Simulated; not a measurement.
Unnamed-code run on SrTe (P1, 2 atoms in the cell): self-consistent single point.

Computed with PBE (plane waves, PAW; the unnamed code).

The change in words: atoms moved at random. Reference geometry:
```xyz
2
Lattice="0.0000 3.3360 3.3360 3.3360 0.0000 3.3360 3.3360 3.3360 0.0000" Properties=species:S:1:pos:R:3 pbc="T T T"
Sr     0.0000     0.0000     0.0000
Te     3.3360     3.3360     3.3360
```

Reference input (self-consistent single point, DFT, PBE, plane waves, default PAW files): basis.ecutwfc = 30.9 Ry; kpoints.mp_grid.grid = 9 9 9; hamiltonian.xc = pbe; hamiltonian.pseudopotentials = {kind: paw} (the program's default PAW files); scf.occupations.method = fermi_dirac; scf.occupations.width = 0.0007 Ry. This run's input differs from it in these lines:

Input for the unnamed code:
```diff
@@ -7,4 +7,4 @@
   atoms:
-    - { symbol: Sr, position_ang: [0.00000000, 0.00000000, 0.00000000] }
-    - { symbol: Te, position_ang: [3.33599400, 3.33599400, 3.33599400] }
+    - { symbol: Sr, position_ang: [0.02240787, 0.01914861, -0.03142173] }
+    - { symbol: Te, position_ang: [3.31358613, 3.31684539, 3.36741573] }
 basis:
```

Output, abridged:

```
SCF iter   1: F=—  HF=-10527.665920 eV  |F-HF|=—  |Δ(HF+E_count)|=         —  Δρ=5.29e-4  dr2=3.16e-4  ethr=1.77e-3  ⟨swp⟩=9.8  Hψ=42368  notcnv=0
all-band conjugate gradients solve this SCF's bands
preconditioner: auto → none
SCF iter   2: F=—  HF=-10527.666507 eV  |F-HF|=—  |Δ(HF+E_count)|=   5.88e-4  Δρ=2.21e-4  dr2=4.58e-5  ethr=1.21e-6  ⟨swp⟩=3.4  Hψ=19024  notcnv=0
SCF iter   3: F=—  HF=-10527.666562 eV  |F-HF|=—  |Δ(HF+E_count)|=   5.49e-5  Δρ=8.09e-5  dr2=1.05e-5  ethr=1.76e-7  ⟨swp⟩=3.0  Hψ=12158  notcnv=0
SCF iter   4: F=—  HF=-10527.666559 eV  |F-HF|=—  |Δ(HF+E_count)|=   2.67e-6  Δρ=2.74e-5  dr2=3.62e-7  ethr=4.03e-8  ⟨swp⟩=3.0  Hψ=10946  notcnv=0
iter 5 did not close the SCF: its close was put off for the readings that it lacked (scf_convergence_deferred on its scf_iter line)
SCF iter   5: F=-10527.666561 eV  HF=-10527.666561 eV  |F-HF|=7.86e-8  |Δ(HF+E_count)|=   1.34e-6  Δρ=6.94e-6  dr2=2.50e-8  ethr=1.39e-9  ⟨swp⟩=2.0  Hψ=7677  notcnv=0
SCF iter   6: F=-10527.666561 eV  HF=-10527.666561 eV  |F-HF|=3.57e-10  |Δ(HF+E_count)|=   8.76e-8  Δρ=1.01e-6  dr2=8.28e-10  ethr=9.62e-11  ⟨swp⟩=3.3  Hψ=23771  notcnv=0
SCF 1 converged in 6 iterations: F = -10527.666561 eV  dr2 = 8.28e-10
Free energy (F): -10527.666561 eV
Internal energy: -10527.666561 eV  (E = F + TS)
E sigma→0 (E₀):  -10527.666561 eV
Fermi energy:    7.532327 eV
--- Forces (eV/Å), atoms counted from 1 ---
  atom   1  Sr    -0.11463443    -0.09774124     0.16204474
  atom   2  Te     0.11463723     0.09774407    -0.16205113
--- Stress (GPa, compression-positive) ---
        0.760912      -0.016091       0.026552
       -0.016091       0.739404       0.022663
        0.026552       0.022663       0.838138
  P = ⅓ Tr σ = 0.7795 GPa (7.795 kbar)
  The stress holds the Pulay correction. Without it, at fixed plane waves, as pw.x and ABINIT print it: P = 0.7683 GPa
```

The run converged in 6 iterations. Against the reference run the free energy rises by 4.8 meV/atom, the pressure hardly changes (0.70 to 0.78 GPa), the largest force goes from 0.000 to 0.221 eV/Å and the gap on the mesh goes from 1.764 to 1.783 eV.

The starting cell has typed, rounded lattice constants, without a prior relaxation at this level. Its lattice was rescaled by a random factor within 2.5 % of one. For this run, on top of that: atoms moved at random. Spin-orbit coupling is off. The unnamed code's pressure includes its estimate of the finite-basis (Pulay) stress.

Cost on one core of a shared machine: roughly 30 s.
